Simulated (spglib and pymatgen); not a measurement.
CeVO4 in I4₁/amd

Space group I4₁/amd, origin choice 1 (No. 141); a = b = 7.3245 Å, c = 6.5362 Å, α = β = γ = 90.00°

```tsv
atom	site	symmetry	x	y	z
Ce	4a	-4m2	0.0000	0.0000	0.0000
V	4b	-4m2	0.0000	0.0000	0.5000
O	16h	.m.	0.3182	0.0000	0.0712
```

### Question
Expand the sites to the full conventional cell.

### Answer
24 atoms, in fractional coordinates:

```
atom       x       y       z
----  ------  ------  ------
Ce    0.0000  0.0000  0.0000
Ce    0.0000  0.5000  0.2500
Ce    0.5000  0.0000  0.7500
Ce    0.5000  0.5000  0.5000
V     0.0000  0.0000  0.5000
V     0.0000  0.5000  0.7500
V     0.5000  0.0000  0.2500
V     0.5000  0.5000  0.0000
O     0.0000  0.1818  0.3212
O     0.0000  0.3182  0.9288
O     0.0000  0.6818  0.9288
O     0.0000  0.8182  0.3212
O     0.1818  0.0000  0.6788
O     0.1818  0.5000  0.5712
O     0.3182  0.0000  0.0712
O     0.3182  0.5000  0.1788
O     0.5000  0.1818  0.4288
O     0.5000  0.3182  0.8212
O     0.5000  0.6818  0.8212
O     0.5000  0.8182  0.4288
O     0.6818  0.0000  0.0712
O     0.6818  0.5000  0.1788
O     0.8182  0.0000  0.6788
O     0.8182  0.5000  0.5712
```

Structure: Materials Project mp-19214, relaxed with DFT. (spglib and pymatgen; tolerance 0.01 Å.)
